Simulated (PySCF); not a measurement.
B(All)(Cl)(H) (C₃H₆BCl), SMILES C=CCBCl.

Geometry optimised at ωB97X-D3(BJ)/def2-SVP. One conformer was computed; it need not be the lowest.

Method: PySCF 2.14.0 with TDDFT-PBE/def2-SVPD.

Vertical excitations. Gas-phase values at a fixed geometry.

```tsv
state	energy (eV)	λ (nm)	f	main pairs
S1	3.97	312	0.002	HOMO→LUMO 99 %
S2	5.06	245	0.000	HOMO−1→LUMO 100 %
S3	6.04	205	0.002	HOMO−2→LUMO 97 %
S4	6.32	196	0.059	HOMO−1→LUMO+1 42 %, HOMO→LUMO+1 29 %, HOMO→LUMO+2 26 %
S5	6.34	196	0.027	HOMO→LUMO+2 73 %, HOMO−1→LUMO+1 15 %
S6	6.71	185	0.118	HOMO−3→LUMO 67 %, HOMO−4→LUMO 28 %
S7	6.90	180	0.039	HOMO→LUMO+3 84 %
S8	6.96	178	0.015	HOMO→LUMO+4 86 %
S9	7.03	176	0.068	HOMO−4→LUMO 65 %, HOMO−3→LUMO 22 %
S10	7.23	171	0.141	HOMO→LUMO+5 46 %, HOMO→LUMO+1 20 %, HOMO−1→LUMO+1 15 %
T1	3.77	329	0	HOMO→LUMO 98 %
T2	4.45	278	0	HOMO→LUMO+1 93 %
T3	4.77	260	0	HOMO−1→LUMO 97 %
T4	5.70	217	0	HOMO−3→LUMO 95 %
```
Triplets are in the Tamm–Dancoff approximation, which puts them higher than full response would, so one can lie above its singlet here.
